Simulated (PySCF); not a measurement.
Gas-phase reaction: MoO2Cl2 + 2 H + 4 O ⇌ MoO2(OH)2 + 2 ClO

Energies from PySCF, thermal terms from the rigid-rotor harmonic-oscillator model, ideal gas at 1 bar. † marks an energy on the PBE0/def2-TZVP geometry and frequencies. Open shells (unrestricted): H (multiplicity 2), O (multiplicity 3, electronic degeneracy 9), ClO (multiplicity 2, electronic degeneracy 4); the rest are closed-shell singlets. Spin-orbit splitting is ignored; it lowers the true energy and changes the entropy of O, ClO. B3LYP is the form with VWN-RPA correlation. Mo: scalar-relativistic def2 core potential, no spin-orbit coupling. No R ln 2 is added for the mirror-image form of MoO2(OH)2. The harmonic model lacks anharmonicity and excited electronic states, which grow with temperature; levels with a mode under 35 cm⁻¹ are left out. Soft modes under 120 cm⁻¹ make the harmonic entropy rough for MoO2Cl2.

| level | ΔE electronic, kJ | ΔH°(298 K), kJ | ΔS°(298 K), J/K | ΔG°(2000 K), kJ |
|---|---|---|---|---|
| B3LYP/def2-TZVP† | -1531 | -1476 | -431 | -554 |
| PBE/def2-TZVP† | -1669 | -1614 | -431 | -692 |
| PBE0/def2-QZVP† | -1519 | -1464 | -431 | -542 |
| r2SCAN/def2-TZVP† | -1547 | -1492 | -431 | -570 |
| LDA/def2-TZVP† | -2023 | -1968 | -431 | -1046 |
| ωB97X-V/def2-TZVP† | -1530 | -1475 | -431 | -553 |
ΔH° is lowest at LDA/def2-TZVP† and highest at PBE0/def2-QZVP†. No reference value is set beside these.
